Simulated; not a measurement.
## Bands, cutoff and cost in G0W0 for GeH (chair monolayer)

How do accuracy and time trade against each other in G0W0 on GeH (chair monolayer)?

Calculated with an electronic-structure code; G0W0 on PBE, plane waves, PAW; PAW set soft_1.

### 1. Starting point

The cell holds 4 atoms: 2 Ge and 2 H. Cell: a = 4.043 Å, b = 4.043 Å, c = 30.900 Å, α = 90.0°, β = 90.0°, γ = 120.0°. Vacuum lies along c.

The structure was relaxed with PBE-D3(BJ). The runs that relaxed it are not among those shown. The Coulomb interaction is cut off across the vacuum.

### 2. 147 empty bands, screening to 28 eV

G0W0 replaces the xc potential by the self-energy, built once from these orbitals. Only a window of levels is corrected, while the sums run over the empty bands that the input names. This step takes PAW set soft_1 files.

input.yaml reads:

```yaml
crystal:
  lattice:
    - [4.0431653159, 0.0, 0.0]
    - [-2.0215826579, 3.5014838753, 0.0]
    - [0.0, 0.0, 30.9]
  atoms:
    - { symbol: Ge, position: [0.3333333333, 0.6666666667, 0.5119965638] }
    - { symbol: Ge, position: [0.6666666667, 0.3333333333, 0.4880034362] }
    - { symbol: H, position: [0.3333333333, 0.6666666667, 0.5621445793] }
    - { symbol: H, position: [0.6666666667, 0.3333333333, 0.4378554207] }
  periodic: [true, true, false]
kpoints:
  mp_grid: { grid: [3, 3, 1] }
hamiltonian:
  xc: pbe
  pseudopotentials: { kind: paw, paw: { folder: soft_1 } }
scf:
  occupations: { method: fixed }
gw:
  n_empty_bands: 147
  ecut_chi: 28
  qp_bands: [v2, c2]
  qp_kpoints: band_edges
  screening: { model: contour_deformation }
```

Launch:

```
dft run input.yaml --threads 4 --pin off --max-ram 17510MiB --backend cpu --events-out ev --progress --plain --runs-dir out
```

Numbers of over 12 decimals in the logs are rounded to 6 here.

The log of the run:

```text
Engine: dft, x86_64-unknown-linux-gnu
Pseudopotentials: kind: paw
Pseudopotential: Ge, paw, valence charge 14, recommended cutoff 420 eV (normal), soft_1/Ge.paw
Pseudopotential: H, paw, valence charge 1, recommended cutoff 420 eV (normal), soft_1/H.paw
Functional definition: PBE
  parameter kappa = 0.804
  parameter beta = 0.066725
  exchange = pbe_x(kappa = kappa, mu = beta*pi^2/3)
  correlation = pbe_c(beta = beta)
Crystal: 4 atoms, lattice volume = 437.454 Å³
Basis set: ecut = 420 eV, 8575 PW (Γ)
Bands: 19, of which v1, the nominal top of the filled ones, is band 15 counted from 1 (14 counted from 0)
Symmetry: 12 space group operations
Space group: P-3m1 (ITA 164), of the structure as read, at distance tolerance 7.6e-5 Å
k-points: 3 of 9
Non-local potential: Ge, projectors of the file, l = 0: 2, l = 1: 2, l = 2: 3, l = 3: 1
Non-local potential: H, projectors of the file, l = 0: 2, l = 1: 1
PAW form: soft (Blöchl's): semilocal exchange-correlation on the pseudo side does not see the compensation charge
PAW one-centre angular grid: Ge, 590 points (default); XC on 64 Gauss nodes
PAW one-centre angular grid: H, 110 points (default); XC on 64 Gauss nodes
Initial density: superposition of atomic densities (neutral atoms: chi_scale 0, normalization atom)
Initial wavefunctions: pseudopotential atomic-orbital guess
Functional: x = pbe(κ = 0.804, μ = 0.219515), c = pbe(β = 0.066725)
SCF iter   1: F=—  HF=-8621.480678 eV  |F-HF|=—  |Δ(HF+E_count)|=         —  Δρ=2.26e-2  dr2=1.92e0  ethr=3.10e-3  ⟨swp⟩=6.3  Hψ=271  notcnv=0  defer=3
preconditioner: auto → none  [insulator: Δε(μ)=1.178 eV  Ē_g=9.593 eV  n_scr=16 (ndim 8)  ℏωp=5.6 eV  f_vac=0.792  ε∞_Penn≈1.3]
SCF iter   2: F=—  HF=-8620.996564 eV  |F-HF|=—  |Δ(HF+E_count)|=   4.84e-1  Δρ=8.85e-3  dr2=2.77e-1  ethr=3.10e-3  ⟨swp⟩=3.0  Hψ=108  notcnv=0  defer=3
SCF iter   3: F=—  HF=-8620.937677 eV  |F-HF|=—  |Δ(HF+E_count)|=   5.89e-2  Δρ=1.29e-3  dr2=6.68e-3  ethr=9.22e-4  ⟨swp⟩=4.0  Hψ=96  notcnv=0  defer=6
SCF iter   4: F=—  HF=-8620.935938 eV  |F-HF|=—  |Δ(HF+E_count)|=   1.74e-3  Δρ=5.15e-4  dr2=5.20e-4  ethr=2.23e-5  ⟨swp⟩=4.7  Hψ=125  notcnv=0  defer=5
SCF iter   5: F=—  HF=-8620.936036 eV  |F-HF|=—  |Δ(HF+E_count)|=   9.85e-5  Δρ=9.24e-5  dr2=1.86e-5  ethr=1.73e-6  ⟨swp⟩=2.7  Hψ=113  notcnv=0  defer=5
SCF iter   6: F=—  HF=-8620.936034 eV  |F-HF|=—  |Δ(HF+E_count)|=   1.97e-6  Δρ=2.25e-5  dr2=1.21e-6  ethr=6.20e-8  ⟨swp⟩=3.0  Hψ=108  notcnv=0  defer=5
SCF iter   7: F=-8620.936035 eV  HF=-8620.936035 eV  |F-HF|=2.64e-8  |Δ(HF+E_count)|=   6.23e-7  Δρ=2.72e-6  dr2=2.31e-8  ethr=3.33e-10  ⟨swp⟩=11.0  Hψ=309  notcnv=0
SCF 1 converged in 7 iterations: F = -8620.936035 eV  dr2 = 2.31e-8
  greatest PAW one-centre occupation: 0.998 electrons in one spin orbital (limit 2), on the Ge atom at site 1 (counted from 0), in its partial waves of l = 2
NSCF: frozen V_eff on 3 k-points
G₀W₀ screening: q 1/3
[... further progress lines ...]
NSCF: frozen V_eff on 1 k-points
SCF converged after 7 iterations
Free energy (F): -8620.936035 eV
Harris-Foulkes:  -8620.936035 eV  (|F-HF|=2.64e-8)
Internal energy: -8620.936035 eV  (E = F + TS)
E sigma→0 (E₀):  -8620.936035 eV
Fermi energy:    -4.802408 eV
--- Per-component energies (eV) ---
  E_band       = -670.007024
  E_kinetic    = 211.435919
  E_local      = -44083.484712  (includes V_loc(G=0)·N_el)
  E_nonlocal   = 439.640172
  E_hartree    = 21752.308208
  E_xc         = -159.485487
  E_vxc        = -151.122724  (∫ρ·V_xc dr)
  E_paw        = -4031.560023  (= ΣΔE_a)
  E_vpaw       = -591.095469  (= ΣTr[D̂ρ^β])
  E_aug_tail   = -0.001846  (compensation charges beyond the density's cutoff)
  E_ewald      = 17250.211733
  E_smearing   = -0.000000  (= −TS)
  E_closure    = 0.000000  (closes the sum)
  Σ components = -8620.936035   (vs F -8620.936035, Δ=0.00e0)
--- Band table (eV) ---
  k-point 0: bands = [... 11 lower, -11.0578, -7.3351, -4.8024, -4.8024, -3.7234, -1.0819, -0.6681, -0.6681]
  k-point 1: bands = [... 11 lower, -11.6612, -8.2740, -7.4763, -6.0458, -2.7266, -0.6314 (-0.6314°), -0.2346, 0.7346]
  k-point 2: bands = [... 11 lower, -13.2321, -8.0608, -7.8938, -7.8938, -0.5057, -0.2808, -0.2808, 2.0235]
  ° read free of the cell's end (the report's vacuum.weakly_bound_levels)
--- G₀W₀: contour deformation, 6 samples at zero and on the imaginary axis and 1 off it, 9 q-points, 147 empty bands' worth ---
  eigenvalues of the whole cell's RPA ε∞ on this k-mesh (on a slab, of 1 + 4πα/V) = 1.1179, 13.6119, 13.6119; static W/v taken at q = 0 is 0.336203
  gw.qp_kpoints: band_edges: 2 of 3 stored k-points solved, in 1 pass; an edge of the gap read off the rows below is read off those points alone
    valence top: of the k-points left out ik 2 came nearest to being solved in a further pass, in band 14 (counted from 1, as in the quasiparticle table): it holds the edge there only if its correction is more favourable than any solved in that band by at least 3.091 eV; those differ by 0.487 eV
    conduction bottom: of the k-points left out ik 2 came nearest to being solved in a further pass, in band 16 (counted from 1, as in the quasiparticle table): it holds the edge there only if its correction is more favourable than any solved in that band by at least 2.931 eV; those differ by 0.286 eV
    ik  band        ε_KS         Σx   Σc(E_QP)       V_xc       Z   E_QP_lin       E_QP  E_QP is
     0    14     -4.8024   -15.9138     2.1731   -13.9016  0.6842    -4.6430    -4.6415  root
     0    15     -4.8024   -15.9138     2.1731   -13.9016  0.6842    -4.6430    -4.6415  root
     0    16     -3.7234    -9.6294    -3.6086   -13.9437  0.6899    -2.9686    -3.0177  root
     0    17     -1.0819    -3.2045    -2.6175    -6.0480  0.7360    -0.8521    -0.8559  root
     1    14     -7.4763   -16.1348     3.1515   -12.6571  0.6681    -7.8111    -7.8025  root
     1    15     -6.0458   -15.4134     2.4053   -13.0719  0.6731    -5.9822    -5.9819  root
     1    16     -2.7266    -7.3909    -3.6661   -11.4764  0.6896    -2.2935    -2.3071  root
     1    17     -0.6314    -4.6091    -3.4669    -8.3877  0.6940    -0.3186    -0.3199  root
```

Wall time 2.5 s (4 threads of AMD EPYC 9R45, shared host); peak memory 0.89 GiB.

In the SCF lines HF is the Harris–Foulkes energy and dr2 the Hartree energy of the density residual, in eV; the loop may stop once dr2 is under the threshold and the program's other checks hold. Hψ counts applications of the Hamiltonian.

This step gave:

| Quantity | Value |
| --- | --- |
| bands summed | 162 |
| plane waves in the screening matrix | 141 |
| q-points in the mesh | 9 |
| G0W0 gap on the mesh | 1.624 eV |
| k of the valence top | 0, 0, 0 |
| k of the conduction bottom | 0, 0, 0 |
| starting gap on the mesh | 1.079 eV |
| Z at the valence top | 0.6842 |
| Z at the conduction bottom | 0.6899 |
| least direct G0W0 gap on the computed points | 1.624 eV |

The gap on the mesh goes from 1.08 eV to 1.62 eV, a correction of +0.54 eV. Between the two edge states, bare exchange in place of the xc potential would open the gap by 6.33 eV, and correlation takes back 5.78 eV.

### 3. 351 empty bands, screening to 50 eV

Another rung: the empty bands reach about as high as the screening cutoff, so the two stay in balance.

input.yaml, as its differences from that of step 2:

```diff
@@ -18,5 +18,6 @@
   occupations: { method: fixed }
+  convergence: { dr2_threshold: 1.0e-10 }
 gw:
-  n_empty_bands: 147
-  ecut_chi: 28
+  n_empty_bands: 351
+  ecut_chi: 50.0
   qp_bands: [v2, c2]
```

The log of the run:

```text
[...]
Crystal: 4 atoms, lattice volume = 437.454 Å³
Basis set: ecut = 420 eV, 8575 PW (Γ)
Bands: 19, of which v1, the nominal top of the filled ones, is band 15 counted from 1 (14 counted from 0)
[... 1 set-up line left out ...]
[...]
k-points: 3 of 9
[...]
SCF iter   1: F=—  HF=-8621.480678 eV  |F-HF|=—  |Δ(HF+E_count)|=         —  Δρ=2.26e-2  dr2=1.92e0  ethr=3.10e-3  ⟨swp⟩=6.3  Hψ=271  notcnv=0  defer=3
[...]
SCF iter   9: F=-8620.936035 eV  HF=-8620.936035 eV  |F-HF|=1.09e-11  |Δ(HF+E_count)|=   1.88e-9  Δρ=6.91e-8  dr2=1.99e-11  ethr=1.00e-12  ⟨swp⟩=11.0  Hψ=300  notcnv=0
SCF 1 converged in 9 iterations: F = -8620.936035 eV  dr2 = 1.99e-11
[...]
NSCF: frozen V_eff on 3 k-points
G₀W₀ screening: q 1/3
[... further progress lines ...]
[...]
SCF converged after 9 iterations
Free energy (F): -8620.936035 eV
[...]
Internal energy: -8620.936035 eV  (E = F + TS)
E sigma→0 (E₀):  -8620.936035 eV
Fermi energy:    -4.802616 eV
[...]
--- Band table (eV) ---
  k-point 0: bands = [... 11 lower, -11.0580, -7.3352, -4.8026, -4.8026, -3.7236, -1.0820, -0.6683, -0.6683]
  k-point 1: bands = [... 11 lower, -11.6614, -8.2742, -7.4765, -6.0460, -2.7267, -0.6316 (-0.6315°), -0.2347, 0.7345]
  k-point 2: bands = [... 11 lower, -13.2323, -8.0609, -7.8940, -7.8940, -0.5058, -0.2809, -0.2809, 2.0233]
  ° read free of the cell's end (the report's vacuum.weakly_bound_levels)
[...]
0    14     -4.8026   -15.9138     1.8590   -13.9016  0.6805    -4.9573    -4.9558  root
     0    15     -4.8026   -15.9138     1.8590   -13.9016  0.6805    -4.9573    -4.9558  root
     0    16     -3.7236    -9.6294    -3.7803   -13.9437  0.6855    -3.1660    -3.1895  root
     0    17     -1.0820    -3.2046    -2.6868    -6.0481  0.7368    -0.9236    -0.9252  root
     1    14     -7.4765   -16.1348     2.9810   -12.6572  0.6623    -7.9940    -7.9732  root
     1    15     -6.0460   -15.4134     2.1208   -13.0719  0.6703    -6.2699    -6.2667  root
     1    16     -2.7267    -7.3909    -3.8219   -11.4765  0.6876    -2.4582    -2.4632  root
     1    17     -0.6316    -4.6091    -3.5716    -8.3877  0.6868    -0.4259    -0.4246  root
```

Run time: 6.4 s. Hardware: 4 threads; peak memory 1.8 GiB.

This step gave:

* bands summed: 366
* plane waves in the screening matrix: 365
* q-points in the mesh: 9
* G0W0 gap on the mesh: 1.766 eV
* k of the valence top: 0, 0, 0
* k of the conduction bottom: 0, 0, 0
* starting gap on the mesh: 1.079 eV
* Z at the valence top: 0.6805
* Z at the conduction bottom: 0.6855
* least direct G0W0 gap on the computed points: 1.766 eV

Against the run with 3×3×1 mesh, 147 empty bands, screening to 28 eV, PAW set soft_1 files, the gap moves by +0.14 eV.

### 4. Side by side

Times are wall times on 4 threads of AMD EPYC 9R45, shared host, good to a factor of about two.

| mesh | files | frequency | bands summed | cutoff (eV) | start (eV) | G0W0 (eV) | time | host memory (GiB) |
| --- | --- | --- | --- | --- | --- | --- | --- | --- |
| 3×3×1 | PAW set soft_1 | contour deformation | 162 | 28 | 1.079 | 1.624 | 2.5 s | 0.89 |
| 3×3×1 | PAW set soft_1 | contour deformation | 366 | 50 | 1.079 | 1.766 | 6.4 s | 1.8 |

The parts of the quasiparticle energy at the two band edges (eV; QP = start + Σx + Σc − Vxc):

| run | edge | start | Σx | Σc | Vxc | Z | QP |
| --- | --- | --- | --- | --- | --- | --- | --- |
| 162 bands | valence top | -4.80 | -15.91 | 2.17 | -13.90 | 0.68 | -4.64 |
| 162 bands | conduction bottom | -3.72 | -9.63 | -3.61 | -13.94 | 0.69 | -3.02 |
| 366 bands | valence top | -4.80 | -15.91 | 1.86 | -13.90 | 0.68 | -4.96 |
| 366 bands | conduction bottom | -3.72 | -9.63 | -3.78 | -13.94 | 0.69 | -3.19 |

### 5. What came out

| Property | Result |
| --- | --- |
| 162 bands, 28 eV | 1.624 eV |
| 366 bands, 50 eV | 1.766 eV |
| estimated limit in bands and cutoff | 1.88 eV |
| mesh and start | 3×3×1, PBE |

In words: A line in one over the bands through the two rungs gives 1.88 eV, +0.11 eV from the top rung; with two points alone it is an unchecked estimate. The rungs stand 0.26 eV (162 bands) and 0.11 eV (366 bands) from it. From 162 to 366 bands the gap moves by +0.14 eV while the time grows 2.5-fold. Σc changes by −0.31 eV at the valence top and −0.17 eV at the conduction bottom, so both edges matter. The mesh in the plane is coarse for a sheet; gap and any exciton binding can still move on denser ones. The many-body steps are scalar-relativistic: spin-orbit coupling is not in them.

[Paths, hosts, dates, memory and timing lines, banners, echoed tables and standing remarks are left out of the program output.]

[Logs are printed without paths, hosts, clocks, repeated set-up lines and the standing remarks that a program may print on its own settings, such as how far it seeks lower states.]

[Runs of the session that timed out or met a known fault of the program may be left out.]

[Cells called generated may have been cut or substituted from an entry of the Crystallography Open Database or the Materials Project.]

[Hosts, paths, dates, database ids (printed as entryN), source tags and the programs' standing remarks are cut or masked in the printed files.]
